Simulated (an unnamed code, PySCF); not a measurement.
Gas-phase reaction (SMILES): NC1CCCCC1 + 7 [H][H] (H2) → 6 C (CH4) + N (NH3); energy of full hydrogenation.

Structures are relaxed separately at B3LYP-D3(BJ)/def2-TZVP in the unnamed code, one conformer each, not searched for the lowest. Valence correlation only, unless marked. Spin-orbit coupling is left out. Non-relativistic. CBS marks a two-point X^-3 extrapolation of the correlation energy; Hartree-Fock from the larger set. [CCSD(T)-MP2]/basis is that difference in the basis named. Thermal terms are rigid-rotor harmonic-oscillator values from B3LYP-D3(BJ) frequencies (PySCF) at 298.15 K and 1 atm. 1 Eh = 627.5095 kcal/mol.

```tsv
species	E, RI-MP2/CBS(aug-cc-pVTZ,aug-cc-pVQZ)+[CCSD(T)-MP2]/aug-cc-pVTZ (unnamed code) (Eh)	E, wB97M-V/def2-TZVPD (unnamed code) (Eh)	H - E (Eh)	G - E (Eh)
NC1CCCCC1	-290.86047	-291.18152	0.19495	0.15658
[H][H] (H2)	-1.17524	-1.16077	0.01336	-0.00144
C (CH4)	-40.46129	-40.49098	0.04840	0.02728
N (NH3)	-56.50756	-56.55014	0.03799	0.01614
```

Q: Work out ΔE and ΔH, ΔG, ΔS and the equilibrium constant at 298.15 K at the first level, then ΔH at the second.

A: 
1. ΔE = [6×(-40.46129) + (-56.50756)] - [(-290.86047) + 7×(-1.17524)] = -0.18815 Eh = -118.1 kcal/mol at RI-MP2/CBS(aug-cc-pVTZ,aug-cc-pVQZ)+[CCSD(T)-MP2]/aug-cc-pVTZ.
2. The terms H - E add up to 0.03992 Eh, so ΔH = (-0.18815 + (0.03992))×627.5095 = -93.0 kcal/mol.
3. The terms G - E add up to 0.03332 Eh, so ΔG = -97.2 kcal/mol, and ΔS = (0.03992 - (0.03332))×627509.5/298.15 = 13.9 cal/(mol K).
4. log10 K = -ΔG/(RT ln 10) = 71.3, with RT ln 10 = 1.3642 kcal/mol.
5. At wB97M-V/def2-TZVPD the same steps give ΔE = -118.7 and ΔH = -93.6 kcal/mol, a shift of -0.6 from the first level.
6. Tabulated enthalpies of formation (NC1CCCCC1 -24.9 kcal/mol, CRC Handbook; [H][H] (H2) 0.0 kcal/mol, zero by definition; C (CH4) -17.8 kcal/mol, ATcT 1.112; N (NH3) -10.9 kcal/mol, ATcT 1.112) give ΔH = -92.8, so the errors are -0.2 and -0.8 kcal/mol; the tables hold anharmonic motion, scalar relativity, and any other conformers, which both levels lack, and core correlation, which the frozen-core level lacks. G2/97 and CRC values are older and not checked against later work.
